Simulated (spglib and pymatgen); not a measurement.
Space group P-1 (No. 2); a = 6.502 Å, b = 6.637 Å, c = 7.416 Å, α = 64.16°, β = 64.69°, γ = 60.69°

```
atom  site  symmetry       x       y       z
----  ----  --------  ------  ------  ------
Ti      2i         1  0.6622  0.1751  0.0006
Br      2i         1  0.2795  0.4230  0.2317
Br      2i         1  0.4378  0.2210  0.7687
Br      2i         1  0.9198  0.0673  0.2308
```

Q: Which reflections appear in the electron diffraction pattern down [1 -1 0]?

A: one of each Friedel pair, out to 0.55 1/Å (kinematic intensities, thin crystal, no double diffraction; above 0.5 % of the strongest):

```tsv
hkl	g (1/Å)	d (Å)	I (%)
001	0.156	6.421	59
111	0.184	5.421	16
110	0.204	4.909	12
112	0.274	3.650	2.8
002	0.311	3.211	74
1 1 -1	0.312	3.203	1.4
220	0.407	2.454	4.9
223	0.440	2.271	6.5
1 1 -2	0.449	2.225	0.5
003	0.467	2.140	0.6
2 2 -1	0.504	1.985	7.0
332	0.529	1.889	100
224	0.548	1.825	5.0
331	0.550	1.818	7.2
114	0.550	1.818	1.6
333	0.553	1.807	11
```

The structure is the DFT-relaxed one (GGA, GGA+U or r2SCAN) of Materials Project entry mp-28214. (spglib and pymatgen; tolerance 0.01 Å.)
